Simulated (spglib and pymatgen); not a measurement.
Space group Fd-3m, origin choice 1 (No. 227); a = b = c = 6.1618 Å, α = β = γ = 90.00°

```csv
atom,site,symmetry,x,y,z
Li,8a,-43m,0.0000,0.0000,0.0000
Ga,8b,-43m,0.5000,0.5000,0.5000
```

Task: Decompose the zone-centre vibrations into irreducible representations and say which are IR or Raman active.

Result: Point group m-3m, 4 atoms in the primitive cell, 12 modes. Γ = 2T2g + 2T1u. Acoustic: T1u. IR active: T1u. Raman active: 2T2g. Silent: none. (Labels as in phonopy's character tables, standard setting.)

Coordinates from mp-1307 of the Materials Project (computed, not measured). By spglib and pymatgen, symprec 0.01 Å.
